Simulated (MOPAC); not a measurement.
MOPAC input (AM1):

```
AM1 FORCE THERMO(298,298) PRECISE LET CHARGE=1 GEO-OK AUX(PRECISION=9) THREADS=1
C3H9O

O     0.08722851 1    1.32760860 1   -0.22098693 1
C    -0.00838402 1   -0.10722222 1    0.41713984 1
H     0.91554081 1    1.78066820 1    0.07718862 1
H     0.00071143 1    0.08929637 1    1.52205521 1
C    -1.31282806 1   -0.62642481 1   -0.10002153 1
C     1.22109816 1   -0.79146849 1   -0.09154159 1
H    -1.32439336 1   -0.66254663 1   -1.21882625 1
H     1.23531998 1   -0.82928982 1   -1.21026218 1
H    -2.17349598 1   -0.00618888 1    0.25416057 1
H     2.15257590 1   -0.28797543 1    0.26862437 1
H    -1.45428150 1   -1.67141560 1    0.28640957 1
H     1.22323912 1   -1.84583464 1    0.29537321 1
H    -0.67729240 1    1.88444168 1    0.07188585 1
```

### Question
Which zero-point energy does it print?

### Answer
73.43 kcal/mol, from the harmonic wavenumbers of AM1.
